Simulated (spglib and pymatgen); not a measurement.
**TlInSe$_{2}$ in I4/mcm**

Space group I4/mcm (No. 140); a = 8.169 Å, b = 8.169 Å, c = 6.928 Å, α = 90.00°, β = 90.00°, γ = 90.00°

| atom | site | symmetry | x | y | z |
|---|---|---|---|---|---|
| Tl | 4a | 422 | 0.0000 | 0.0000 | 0.2500 |
| In | 4b | -42m | 0.0000 | 0.5000 | 0.2500 |
| Se | 8h | m.2m | 0.1707 | 0.3293 | 0.0000 |

Q: Decompose the zone-centre vibrations into irreducible representations and say which are IR or Raman active.

A: Point group 4/mmm, 8 atoms in the primitive cell, 24 modes. Γ = A1g + 2A2g + B1g + 2B2g + 3Eg + 3A2u + B1u + 4Eu. Acoustic: A2u + Eu. IR active: 2A2u + 3Eu. Raman active: A1g + B1g + 2B2g + 3Eg. Silent: 2A2g + B1u. (Labels as in phonopy's character tables, standard setting.)

Coordinates from mp-22232 of the Materials Project (computed, not measured). (spglib and pymatgen; tolerance 0.01 Å.)
